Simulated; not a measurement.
The work function (top / bottom face where they differ) in a series of structures.

Cell A: a slab of TiN (rock salt, Fm-3m) cut along (100), 64 atoms, square cell of 8.49 Å (72.1 Å²), symmetry P4/nmm within 0.02 Å, 6.4 Å thick under 16 Å of vacuum, in-plane vectors held at the crystal's; planes from bottom to top: Ti8N8 × 4; all atoms within 0.5 Å of the crystal's sites, so no reconstruction; partly filled levels (a metallic host or states in the gap) with PBE; spin state with PBE: run without spin, k-point mesh 3×3×1.
```
CELL_PARAMETERS angstrom
      8.49406     0.00000     0.00000
      0.00000     8.49406     0.00000
      0.00000     0.00000    22.37055
ATOMIC_POSITIONS crystal
  N  0.75000 0.50000 0.45157
  N  0.75000 0.75000 0.35620
  N  0.75000 0.50000 0.64380
  N  0.75000 0.75000 0.54843
  Ti 0.75000 0.75000 0.45465
  Ti 0.75000 0.50000 0.36406
  Ti 0.75000 0.75000 0.63594
  Ti 0.75000 0.50000 0.54535
  N  0.75000 0.00000 0.45157
  N  0.75000 0.25000 0.35620
  N  0.75000 0.00000 0.64380
  N  0.75000 0.25000 0.54843
  Ti 0.75000 0.25000 0.45465
  Ti 0.75000 0.00000 0.36406
  Ti 0.75000 0.25000 0.63594
  Ti 0.75000 0.00000 0.54535
  N  0.50000 0.25000 0.45157
  N  0.50000 0.50000 0.35620
  N  0.50000 0.25000 0.64380
  N  0.50000 0.50000 0.54843
  Ti 0.50000 0.50000 0.45465
  Ti 0.50000 0.25000 0.36406
  Ti 0.50000 0.50000 0.63594
  Ti 0.50000 0.25000 0.54535
  N  0.50000 0.75000 0.45157
  N  0.50000 0.00000 0.35620
  N  0.50000 0.75000 0.64380
  N  0.50000 0.00000 0.54843
  Ti 0.50000 0.00000 0.45465
  Ti 0.50000 0.75000 0.36406
  Ti 0.50000 0.00000 0.63594
  Ti 0.50000 0.75000 0.54535
  N  0.25000 0.50000 0.45157
  N  0.25000 0.75000 0.35620
  N  0.25000 0.50000 0.64380
  N  0.25000 0.75000 0.54843
  Ti 0.25000 0.75000 0.45465
  Ti 0.25000 0.50000 0.36406
  Ti 0.25000 0.75000 0.63594
  Ti 0.25000 0.50000 0.54535
  N  0.25000 0.00000 0.45157
  N  0.25000 0.25000 0.35620
  N  0.25000 0.00000 0.64380
  N  0.25000 0.25000 0.54843
  Ti 0.25000 0.25000 0.45465
  Ti 0.25000 0.00000 0.36406
  Ti 0.25000 0.25000 0.63594
  Ti 0.25000 0.00000 0.54535
  N  0.00000 0.25000 0.45157
  N  0.00000 0.50000 0.35620
  N  0.00000 0.25000 0.64380
  N  0.00000 0.50000 0.54843
  Ti 0.00000 0.50000 0.45465
  Ti 0.00000 0.25000 0.36406
  Ti 0.00000 0.50000 0.63594
  Ti 0.00000 0.25000 0.54535
  N  0.00000 0.75000 0.45157
  N  0.00000 0.00000 0.35620
  N  0.00000 0.75000 0.64380
  N  0.00000 0.00000 0.54843
  Ti 0.00000 0.00000 0.45465
  Ti 0.00000 0.75000 0.36406
  Ti 0.00000 0.00000 0.63594
  Ti 0.00000 0.75000 0.54535
```

Cell B: a slab of TiN (rock salt, Fm-3m) cut along (100), 65 atoms, square cell of 8.49 Å (72.1 Å²), symmetry P4mm within 0.02 Å, 8.6 Å thick under 16 Å of vacuum, in-plane vectors held at the crystal's; planes from bottom to top: Ti8N8 × 3 | Ti7N8 | Ti | O; added, foreign or displaced atoms, above the top plane: O bound to 1 Ti at 1.64 Å; partly filled levels (a metallic host or states in the gap) with PBE; spin state with PBE: run without spin, k-point mesh 3×3×1.
```yaml
crystal:
  lattice:
    - [8.49406, 0.00000, 0.00000]
    - [0.00000, 8.49406, 0.00000]
    - [0.00000, 0.00000, 24.27153]
  atoms:
    - { symbol: N, position: [0.74929, 0.50000, 0.41562] }
    - { symbol: N, position: [0.75039, 0.75039, 0.32792] }
    - { symbol: N, position: [0.75252, 0.50000, 0.59151] }
    - { symbol: N, position: [0.74951, 0.74951, 0.50545] }
    - { symbol: Ti, position: [0.74936, 0.74936, 0.41948] }
    - { symbol: Ti, position: [0.74900, 0.50000, 0.33479] }
    - { symbol: Ti, position: [0.75020, 0.75020, 0.58592] }
    - { symbol: Ti, position: [0.74174, 0.50000, 0.50235] }
    - { symbol: N, position: [0.74981, 0.00000, 0.41545] }
    - { symbol: N, position: [0.75039, 0.24961, 0.32792] }
    - { symbol: N, position: [0.74914, 0.00000, 0.59289] }
    - { symbol: N, position: [0.74951, 0.25049, 0.50545] }
    - { symbol: Ti, position: [0.74936, 0.25064, 0.41948] }
    - { symbol: Ti, position: [0.74943, 0.00000, 0.33524] }
    - { symbol: Ti, position: [0.75020, 0.24980, 0.58592] }
    - { symbol: Ti, position: [0.74894, 0.00000, 0.50191] }
    - { symbol: N, position: [0.50000, 0.25071, 0.41562] }
    - { symbol: N, position: [0.50000, 0.50000, 0.32494] }
    - { symbol: N, position: [0.50000, 0.24748, 0.59151] }
    - { symbol: N, position: [0.50000, 0.50000, 0.50414] }
    - { symbol: Ti, position: [0.50000, 0.50000, 0.41529] }
    - { symbol: Ti, position: [0.50000, 0.25100, 0.33479] }
    - { symbol: Ti, position: [0.50000, 0.50000, 0.61256] }
    - { symbol: Ti, position: [0.50000, 0.25826, 0.50235] }
    - { symbol: N, position: [0.50000, 0.74929, 0.41562] }
    - { symbol: N, position: [0.50000, 0.00000, 0.32755] }
    - { symbol: N, position: [0.50000, 0.75252, 0.59151] }
    - { symbol: N, position: [0.50000, 0.00000, 0.50574] }
    - { symbol: Ti, position: [0.50000, 0.00000, 0.41818] }
    - { symbol: Ti, position: [0.50000, 0.74900, 0.33479] }
    - { symbol: Ti, position: [0.50000, 0.00000, 0.58591] }
    - { symbol: Ti, position: [0.50000, 0.74174, 0.50235] }
    - { symbol: N, position: [0.25071, 0.50000, 0.41562] }
    - { symbol: N, position: [0.24961, 0.75039, 0.32792] }
    - { symbol: N, position: [0.24748, 0.50000, 0.59151] }
    - { symbol: N, position: [0.25049, 0.74951, 0.50545] }
    - { symbol: Ti, position: [0.25064, 0.74936, 0.41948] }
    - { symbol: Ti, position: [0.25100, 0.50000, 0.33479] }
    - { symbol: Ti, position: [0.24980, 0.75020, 0.58592] }
    - { symbol: Ti, position: [0.25826, 0.50000, 0.50235] }
    - { symbol: N, position: [0.25019, 0.00000, 0.41545] }
    - { symbol: N, position: [0.24961, 0.24961, 0.32792] }
    - { symbol: N, position: [0.25086, 0.00000, 0.59289] }
    - { symbol: N, position: [0.25049, 0.25049, 0.50545] }
    - { symbol: Ti, position: [0.25064, 0.25064, 0.41948] }
    - { symbol: Ti, position: [0.25057, 0.00000, 0.33524] }
    - { symbol: Ti, position: [0.24980, 0.24980, 0.58592] }
    - { symbol: Ti, position: [0.25106, 0.00000, 0.50191] }
    - { symbol: N, position: [0.00000, 0.25019, 0.41545] }
    - { symbol: N, position: [0.00000, 0.50000, 0.32755] }
    - { symbol: N, position: [0.00000, 0.25086, 0.59289] }
    - { symbol: N, position: [0.00000, 0.50000, 0.50574] }
    - { symbol: Ti, position: [0.00000, 0.50000, 0.41818] }
    - { symbol: Ti, position: [0.00000, 0.25057, 0.33524] }
    - { symbol: Ti, position: [0.00000, 0.50000, 0.58591] }
    - { symbol: Ti, position: [0.00000, 0.25106, 0.50191] }
    - { symbol: N, position: [0.00000, 0.74981, 0.41545] }
    - { symbol: N, position: [0.00000, 0.00000, 0.32777] }
    - { symbol: N, position: [0.00000, 0.74914, 0.59289] }
    - { symbol: N, position: [0.00000, 0.00000, 0.50563] }
    - { symbol: Ti, position: [0.00000, 0.00000, 0.41906] }
    - { symbol: Ti, position: [0.00000, 0.74943, 0.33524] }
    - { symbol: Ti, position: [0.00000, 0.00000, 0.58552] }
    - { symbol: Ti, position: [0.00000, 0.74894, 0.50191] }
    - { symbol: O, position: [0.50000, 0.50000, 0.68029] }
```

Cell C: a slab of TiN (rock salt, Fm-3m) cut along (100), 73 atoms, square cell of 8.49 Å (72.1 Å²), symmetry P1 within 0.02 Å, 9.8 Å thick under 17 Å of vacuum, in-plane vectors held at the crystal's; planes from bottom to top: Ti8N8 × 4 | O8 | O; added, foreign or displaced atoms, above the top plane and within the planes: two times TiO bound through Ti to 4 N at 2.19–2.23 Å; O2 bound through O to 1 Ti at 2.24 Å; five times O bound to 1 Ti at 1.61 Å; partly filled levels (a metallic host or states in the gap) with PBE; spin state with PBE: parallel moments, net moment 2.0 μB a cell, k-point mesh 3×3×1.
```xyz
73
Lattice="8.4941 0.0000 0.0000 0.0000 8.4941 0.0000 0.0000 0.0000 26.3544" Properties=species:S:1:pos:R:3 pbc="T T T"
N      6.3778     4.2478    10.0740
N      6.3765     6.3907     7.8698
N      6.3148     4.2478    14.2583
N      6.3912     6.4056    12.1186
Ti     6.3666     6.3203    10.0344
Ti     6.3741     4.2478     8.0447
Ti     6.3516     6.3525    14.8782
Ti     6.4085     4.2476    12.2128
N      6.3762     8.4949     9.9521
N      6.3764     2.1050     7.8699
N      6.3684     8.4946    14.2866
N      6.3913     2.0900    12.1189
Ti     6.3666     2.1753    10.0344
Ti     6.3685     8.4949     7.9958
Ti     6.3525     2.1424    14.8770
Ti     6.3853     8.4948    12.4043
N      4.2491     2.1190    10.0400
N      4.2376     4.2478     7.8777
N      4.2566     2.1774    14.2430
N      4.2380     4.2480    12.2307
Ti     4.2953     4.2481    10.0649
Ti     4.2360     2.1294     8.0347
Ti     4.2934     4.2478    14.3131
Ti     4.2524     2.0847    12.2511
N      4.2491     6.3767    10.0400
N      4.2696     8.4949     7.8522
N      4.2565     6.3186    14.2432
N      4.2692     8.4949    12.1447
Ti     4.1851     8.4947    10.0146
Ti     4.2360     6.3663     8.0347
Ti     4.2392     8.4951    14.7603
Ti     4.2524     6.4107    12.2507
N      2.1218     4.2478    10.0010
N      2.1221     6.3527     7.8573
N      2.1785     4.2480    14.2432
N      2.1078     6.3665    12.1276
Ti     2.1335     6.4316    10.0265
Ti     2.1303     4.2478     8.0254
Ti     2.1569     6.3476    14.8407
Ti     2.0798     4.2475    12.2987
N      2.1217     8.4949    10.0708
N      2.1222     2.1430     7.8572
N      2.1338     8.4951    14.2611
N      2.1078     2.1291    12.1274
Ti     2.1336     2.0640    10.0263
Ti     2.1299     0.0008     8.0165
Ti     2.1576     2.1489    14.8458
Ti     2.1143     8.4952    12.3372
N      8.4945     2.1213     9.9967
N      8.5155     4.2478     7.8563
N      8.4953     2.1322    14.2738
N      8.5121     4.2476    12.1443
Ti     8.4447     4.2480    10.0164
Ti     8.5073     2.1266     8.0037
Ti     8.4861     4.2483    14.7717
Ti     8.4960     2.1130    12.3781
N      8.4945     6.3743     9.9971
N      8.4703     8.4949     7.8607
N      8.4948     6.3640    14.2731
N      8.4806     8.4950    12.1393
Ti     8.5566     8.4947    10.0080
Ti     8.5073     6.3691     8.0038
Ti     8.5128     8.4947    14.8107
Ti     8.4957     6.3826    12.3773
O      6.2592     6.2903    16.4791
O      6.2652     2.2086    16.4780
O      4.3564     4.2347    16.5531
O      4.2260     0.0064    16.3685
O      2.2118     6.2617    16.4439
O      2.2106     2.2418    16.4482
O      8.4581     4.2518    16.3788
O      8.4946     8.4961    16.4183
O      3.8038     4.3094    17.6237
```

All numbers come from an electronic-structure code, plane waves with PAW, the program's default PAW set, cutoff 420 eV, 500 eV for r2SCAN. The structures are at rest with PBE, within the held lattices; other levels are single points on them. Neutral cells; Fermi-Dirac smearing of at most 0.05 eV in the solids, energies taken to zero width. The lattices are those relaxed with PBE, so at other levels the solids can be strained, which adds to the spread. Larger cells are relaxed from a start prepared with the learned potential CHGNet, on a coarser mesh till forces fall under 0.03 eV/Å, which some starts already meet. Cells are local rest points, mostly with their start's symmetry. Spin states are those reached from the starting moments, not proven ground states. No correction for cell size. A dispersion term ran beside these levels; it doesn't touch the electrons. Vacuum level less Fermi level; the slabs are metallic.

Problem. Predict the work function (top / bottom face where they differ) (eV) of each cell with PBE.

Solution. 
```
cell          PBE
----  -----------
A            2.85
B     4.32 / 2.92
C     8.31 / 2.84
```

With PBE the top face's value is lowest for A and highest for C.

Problem. How do the other levels compare?

Solution. 
```
system       r2SCAN
------  -----------
A              2.76
B       4.29 / 2.83
C       8.49 / 2.74
```

With r2SCAN the top face's value is lowest for A and highest for C.
